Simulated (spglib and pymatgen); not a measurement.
**BaRhO$_{3}$ in P6₃/mmc**

```cif
data_Ba4O12Rh4
_chemical_formula_sum 'Ba4 Rh4 O12'
_space_group_name_H-M_alt 'P63/mmc'
_space_group_IT_number 194
_space_group_name_Hall '-P 6c 2c'
_cell_length_a 5.77151
_cell_length_b 5.77151
_cell_length_c 9.65416
_cell_angle_alpha 90.000
_cell_angle_beta 90.000
_cell_angle_gamma 120.000
loop_
_atom_site_label
_atom_site_type_symbol
_atom_site_symmetry_multiplicity
_atom_site_Wyckoff_symbol
_atom_site_fract_x
_atom_site_fract_y
_atom_site_fract_z
_atom_site_occupancy
Ba1 Ba 2 c 0.33333 0.66667 0.25000 1
Ba2 Ba 2 a 0.00000 0.00000 0.00000 1
Rh1 Rh 4 f 0.66667 0.33333 0.11350 1
O1 O 6 h 0.36554 0.18277 0.25000 1
O2 O 6 g 0.50000 0.50000 0.50000 1
```

Problem. What layers does a cut along (001) meet, and what is the surface unit cell?

Solution. Surface mesh 5.772 Å × 5.772 Å, angle 120.0°, area 28.85 Å². The stacking repeats (up to a lateral shift) every 9.654 Å. Layers (atoms within 0.1 Å grouped), per mesh:

```csv
layer,height (Å),atoms,gap to next (Å)
1,0.00,Ba O3,1.32
2,1.32,Rh,1.10
3,2.41,Ba O3,1.10
4,3.51,Rh,1.32
5,4.83,Ba O3,1.32
6,6.14,Rh,1.10
7,7.24,Ba O3,1.10
8,8.34,Rh,1.32
```

Coordinates from mp-7685 of the Materials Project (computed, not measured). Analysis: spglib and pymatgen, 0.01 Å.
